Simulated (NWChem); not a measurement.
System meant: fluoroethylene carbonate (C$_{3}$H$_{3}$FO$_{3}$); SMILES O=C1OC[C@H](F)O1

Input file for NWChem:

```
start job
memory heap 200 mb stack 900 mb global 1100 mb
geometry units angstroms noautoz
  O     -0.618520    -2.196206     0.227137
  C     -0.182492    -1.115258     0.036933
  O      1.064466    -0.703025     0.325170
  C      1.261869     0.612440    -0.146117
  C     -0.154937     1.094202    -0.434796
  F     -0.629668     1.831882     0.601273
  O     -0.874760    -0.085828    -0.535194
  H      1.741111     1.223297     0.630220
  H      1.888438     0.596268    -1.051765
  H     -0.279081     1.679101    -1.357714
end
basis spherical
  * library def2-svp
end
dft
  xc xpbe96 cpbe96
  iterations 4
  mulliken
end
task dft energy
```

End of the output:

```
    Atom       Charge   Shell Charges
 -----------   ------   -------------------------------------------------------
    1 O    8     8.10   1.97  0.92  0.64  2.69  1.85  0.03
    2 C    6     5.96   1.96  0.59  0.26  1.81  0.97  0.37
    3 O    8     8.04   1.97  0.91  0.57  2.71  1.84  0.03
    4 C    6     5.96   1.96  0.60  0.30  1.90  1.06  0.13
    5 C    6     5.89   1.96  0.61  0.30  1.82  0.96  0.25
    6 F    9     9.07   1.98  1.02  0.74  3.20  2.12  0.01
    7 O    8     8.06   1.97  0.92  0.57  2.73  1.83  0.03
    8 H    1     0.96   0.64  0.26  0.07
    9 H    1     0.97   0.64  0.26  0.07
   10 H    1     0.98   0.66  0.26  0.07

 center of mass
 --------------
 x =  -0.06870866 y =  -0.02992906 z =   0.04497880

 moments of inertia (a.u.)
 ------------------
         739.603366604475          -0.000000000000           0.000000000000
          -0.000000000000         321.794622240232          -0.000000000000
           0.000000000000          -0.000000000000         920.612633079300

     Multipole analysis of the density
     ---------------------------------

     L   x y z        total         alpha         beta         nuclear
     -   - - -        -----         -----         ----         -------
     0   0 0 0      0.000000    -27.000000    -27.000000     54.000000

     1   1 0 0      0.880291      0.440146      0.440146     -0.000000
     1   0 1 0      1.282546      0.641273      0.641273     -0.000000
     1   0 0 1     -0.642683     -0.321342     -0.321342     -0.000000

     2   2 0 0    -28.863007    -82.903355    -82.903355    136.943704
     2   1 1 0      0.608469     -3.231139     -3.231139      7.070747
     2   1 0 1     -0.584705      0.015009      0.015009     -0.614723
     2   0 2 0    -32.806817   -184.983388   -184.983388    337.159959
     2   0 1 1     -0.687798      2.711257      2.711257     -6.110313
     2   0 0 2    -27.230758    -33.987116    -33.987116     40.743473

 ------------------------------------------------------------------------
 dft energy failed                                                                                  0
 ------------------------------------------------------------------------
 ------------------------------------------------------------------------
  current input line :
    23: task dft energy
 ------------------------------------------------------------------------
 ------------------------------------------------------------------------
 This type of error is most commonly associated with calculations not reaching convergence criteria
 ------------------------------------------------------------------------
 For more information see the NWChem manual at https://nwchemgit.github.io

0:dft energy failed:Received an Error in Communication
```

Question: What is wrong, and how is it mended?

Answer: Convergence was not reached. Cause: the SCF was allowed too few iterations. This input runs:
```
start job
memory heap 200 mb stack 900 mb global 1100 mb
geometry units angstroms noautoz
  O     -0.618520    -2.196206     0.227137
  C     -0.182492    -1.115258     0.036933
  O      1.064466    -0.703025     0.325170
  C      1.261869     0.612440    -0.146117
  C     -0.154937     1.094202    -0.434796
  F     -0.629668     1.831882     0.601273
  O     -0.874760    -0.085828    -0.535194
  H      1.741111     1.223297     0.630220
  H      1.888438     0.596268    -1.051765
  H     -0.279081     1.679101    -1.357714
end
basis spherical
  O library def2-svp
  C library def2-svp
  F library def2-svp
  H library def2-svp
end
dft
  xc xpbe96 cpbe96
  iterations 150
  mulliken
end
task dft energy
```
It converges to -440.85603 Ha (PBE/def2-SVP).
